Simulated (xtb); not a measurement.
C2H6BBr, SMILES B(CC)Br. All values are semi-empirical tight-binding results from xtb (GFN2-xTB unless named), good for trends rather than for accurate numbers. Geometry: GFN2-xTB. The values are those of a single conformer.

| Item | Value |
|---|---|
| point group as xtb finds it | Cs |
| orbital gap | 3.74 eV |
| zero-point energy | 48.4 kcal/mol |
| G − E(el) at 298.15 K (modified RRHO) | 29.5 kcal/mol |
| static polarisability (D4 model) | 58.6 bohr³ |
| solvation energy, GFN2-xTB/ALPB(water) | -1.2 kcal/mol |
| solvation energy, GFN2-xTB/ALPB(chcl3) | -5.1 kcal/mol |
